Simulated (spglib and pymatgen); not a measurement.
TePIr: a form to analyse

Space group Pbca (No. 61); a = 6.106 Å, b = 6.110 Å, c = 12.372 Å, α = 90.00°, β = 90.00°, γ = 90.00°

```tsv
atom	site	symmetry	x	y	z
Te	8c	1	0.3780	0.2936	0.4270
P	8c	1	0.1237	0.0496	0.1903
Ir	8c	1	0.4780	0.1802	0.1412
```

Task: List the strongest reflections for Cu Kα radiation (λ = 1.54184 Å).

Result: Simulated powder pattern, Cu Kα, λ = 1.54184 Å (kinematic, ideal powder, no thermal factors, no anomalous dispersion; the 30 strongest lines at most, above 1 %, up to 2θ = 90°):

```tsv
2θ (°)	I/Imax (%)	hkl
21.80	65	(111)
25.15	100	(112)
28.87	84	(004)
29.23	79	(020)
29.25	69	(200)
29.96	16	(113)
30.13	38	(021)
32.45	39	(104)
32.79	70	(210)
33.59	18	(121)
35.70	94	(114)
35.95	21	(212)
41.55	30	(024)
41.56	44	(204)
41.83	22	(220)
42.49	34	(221)
47.27	40	(025)
47.64	65	(131)
48.95	60	(116)
49.44	91	(312)
51.62	20	(224)
52.29	41	(133)
56.56	24	(225)
63.94	25	(118)
69.11	16	(333)
72.76	19	(045)
80.27	15	(245)
80.81	14	(1 1 10)
81.95	19	(512)
87.36	21	(337)
```

The structure is the DFT-relaxed one (GGA, GGA+U or r2SCAN) of Materials Project entry mp-1191625. (spglib and pymatgen; tolerance 0.01 Å.)
